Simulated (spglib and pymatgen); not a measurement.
Space group I4mm (No. 107); a = 3.6993 Å, b = 3.6993 Å, c = 12.0847 Å, α = 90.00°, β = 90.00°, γ = 90.00°

```
atom  site  symmetry       x       y       z
----  ----  --------  ------  ------  ------
Ca      2a       4mm  0.0000  0.0000  0.6433
Sm      2a       4mm  0.0000  0.0000  0.3583
Al      2a       4mm  0.0000  0.0000  0.0072
O       2a       4mm  0.0000  0.0000  0.8323
O       2a       4mm  0.0000  0.0000  0.1672
O       4b      2mm.  0.0000  0.5000  0.4959
```

**Question.** Which reflections appear in the electron diffraction pattern down [010]?

**Answer.** one of each Friedel pair, out to 0.64 1/Å (kinematic intensities, thin crystal, no double diffraction; above 0.5 % of the strongest):

| hkl | g (1/Å) | d (Å) | I (%) |
|---|---|---|---|
| 002 | 0.165 | 6.042 | 13 |
| 101 | 0.283 | 3.537 | 12 |
| 1 0 -1 | 0.283 | 3.537 | 12 |
| 004 | 0.331 | 3.021 | 23 |
| 103 | 0.367 | 2.725 | 47 |
| 1 0 -3 | 0.367 | 2.725 | 47 |
| 105 | 0.494 | 2.023 | 16 |
| 1 0 -5 | 0.494 | 2.023 | 16 |
| 006 | 0.496 | 2.014 | 74 |
| 200 | 0.541 | 1.850 | 100 |
| 202 | 0.565 | 1.769 | 4.0 |
| 2 0 -2 | 0.565 | 1.769 | 4.0 |
| 204 | 0.634 | 1.577 | 7.7 |
| 2 0 -4 | 0.634 | 1.577 | 7.7 |
| 107 | 0.639 | 1.564 | 10 |
| 1 0 -7 | 0.639 | 1.564 | 10 |

Coordinates from mp-1227060 of the Materials Project (computed, not measured). Worked out with spglib and pymatgen to 0.01 Å.
